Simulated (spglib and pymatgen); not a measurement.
Space group P2₁/c (No. 14); a = 9.631 Å, b = 8.272 Å, c = 13.280 Å, α = γ = 90.00°, β = 93.37°

```json
[
 {"atom": "Se", "site": "4e", "symmetry": "1", "x": "0.5731", "y": "0.3103", "z": "0.4113"},
 {"atom": "Se", "site": "4e", "symmetry": "1", "x": "0.7576", "y": "0.2702", "z": "0.0223"},
 {"atom": "Se", "site": "4e", "symmetry": "1", "x": "0.7621", "y": "0.0964", "z": "0.1626"},
 {"atom": "Se", "site": "4e", "symmetry": "1", "x": "0.0587", "y": "0.4110", "z": "0.3591"},
 {"atom": "Se", "site": "4e", "symmetry": "1", "x": "0.1640", "y": "0.1707", "z": "0.4171"},
 {"atom": "Se", "site": "4e", "symmetry": "1", "x": "0.1494", "y": "0.3361", "z": "0.0936"},
 {"atom": "Se", "site": "4e", "symmetry": "1", "x": "0.3629", "y": "0.2444", "z": "0.1651"},
 {"atom": "Se", "site": "4e", "symmetry": "1", "x": "0.6685", "y": "0.4736", "z": "0.2888"}
]
```

Task: Compute the powder pattern for Cu Kα radiation (λ = 1.54184 Å).

Result: Simulated powder pattern, Cu Kα, λ = 1.54184 Å (kinematic, ideal powder, no thermal factors, no anomalous dispersion; the 30 strongest lines at most, above 1 %, up to 2θ = 90°):

```csv
2θ (°),I/Imax (%),hkl
12.61,18,(011)
18.46,52,(200)
21.38,47,(210)
21.48,33,(020)
22.09,20,(-2 1 1)
22.20,65,(-2 0 2)
22.74,64,(211)
22.81,78,(013)
23.49,41,(202)
24.22,22,(-1 2 1)
24.52,38,(121)
24.70,100,(-2 1 2)
25.38,59,(022)
26.90,28,(004)
29.53,27,(221)
29.90,28,(310)
30.01,67,(-1 1 4)
31.08,28,(-2 2 2)
31.72,55,(302)
34.40,23,(-1 3 1)
36.30,27,(-1 3 2)
44.47,25,(421)
45.50,23,(-2 1 6)
46.03,17,(332)
47.58,20,(216)
48.61,34,(510)+(043)
50.74,20,(-3 3 4)
52.93,17,(-3 4 1)
56.93,20,(-1 4 5)+(108)
56.97,19,(151)
```

Coordinates from mp-542605 of the Materials Project (computed, not measured). By spglib and pymatgen, symprec 0.01 Å.
